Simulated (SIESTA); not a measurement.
SIESTA 5.4.2, DFT, PBE, numerical atomic orbitals DZP, PseudoDojo PBE standard norm-conserving (rewritten from UPF to PSML): In5AgSe8, supercell, atoms displaced (from the phase in space group 5, mp-1224092) (Se8AgIn5), 14 atoms. Basis and mesh were picked for this test and aren't claimed converged.

```yaml
cell: 7.19, 7.19, 8.36 Å; 90.2, 90.2, 109°
distance_to_the_nearest_atom: 2.51 to 2.68 Å
task: scf
k mesh: 2×2×2
PAO.BasisSize: DZP
PAO.EnergyShift: 0.01 Ry
MeshCutoff: 300 Ry
ElectronicTemperature: 300 K
MaxSCFIterations: 200
SCF.DM.Tolerance: 0.0001
Diag.ParallelOverK: true
SolutionMethod: diagon (default)
Diag.Algorithm: Divide-and-Conquer (default)
SCF.H.Tolerance: 0.001 eV (default)
k-points: 8
basis_orbitals: 253
electrons: 212
real_space_mesh: 72×72×90
```

Settings of this run: SCF.Mixer.Method = Pulay, SCF.Mixer.Weight = 0.02, SCF.Mixer.History = 6, SCF.Mixer.Restart = 0, SCF.Mixer.Variant = stable, SCF.Mix = Hamiltonian; 2 ranks.

| iteration | FreeEng (eV) | dDmax | dHmax (eV) |
|---|---|---|---|
| 1 | -39619.689025 | 1.438427 | 29.393131 |
| 2 | -39626.033614 | 0.065297 | 23.905286 |
| 3 | -39636.956374 | 0.118236 | 8.556212 |
| 4 | -39639.068221 | 0.435287 | 9.638964 |
| 5 | -39639.378729 | 0.017988 | 8.669761 |
| 6 | -39639.799402 | 0.234252 | 6.717012 |
| 7 | -39637.999665 | 0.033272 | 11.400726 |
| 8 | -39640.313049 | 0.070348 | 5.112350 |
| 9 | -39640.598515 | 0.027896 | 3.378672 |
| 10 | -39640.541652 | 0.005437 | 3.786861 |
| 11 | -39640.781456 | 0.084505 | 1.365158 |
| 12 | -39640.813438 | 0.023086 | 0.190584 |
| 13 | -39640.813365 | 0.000727 | 0.190877 |
| 14 | -39640.808377 | 0.010178 | 0.539849 |
| 15 | -39640.815292 | 0.009478 | 0.179536 |
| 16 | -39640.815898 | 0.002591 | 0.028771 |
| 17 | -39640.815947 | 0.000998 | 0.044960 |
| 18 | -39640.816001 | 0.000710 | 0.026729 |
| 19 | -39640.816011 | 0.000231 | 0.020287 |
| 20 | -39640.816014 | 0.000081 | 0.019702 |
| 21 | -39640.816022 | 0.000144 | 0.018327 |
| 22 | -39640.816029 | 0.000171 | 0.018265 |
| 23 | -39640.816031 | 0.000071 | 0.016394 |
| 24 | -39640.816032 | 0.000055 | 0.012995 |
| 25 | -39640.816046 | 0.000325 | 0.003133 |
| 26 | -39640.816046 | 0.000008 | 0.003048 |
| 27 | -39640.816048 | 0.000124 | 0.001261 |
| 28 | -39640.816048 | 0.000003 | 0.001237 |
| 29 | -39640.816048 | 0.000035 | 0.000570 |

It converged after 29 SCF iterations.

### Question
Which change of one setting makes this cycle converge in far fewer steps?

### Answer
One answer among several that fit: SCF.Mixer.Weight = 0.35 (10 SCF iterations) or SCF.Mixer.Weight = 0.5 (11 SCF iterations) or SCF.Mixer.Weight = 0.25 (12 SCF iterations) or SCF.Mixer.Weight = 0.15 (13 SCF iterations), all else kept. The other changes of this size gave: SCF.Mixer.Weight = 0.05 (18); SCF.Mixer.Weight = 0.01 (33). The first change moves the result by: energy equal as printed, forces (largest component) 0.099 meV/Å, pressure under 0.001 GPa. Counts are of single runs.
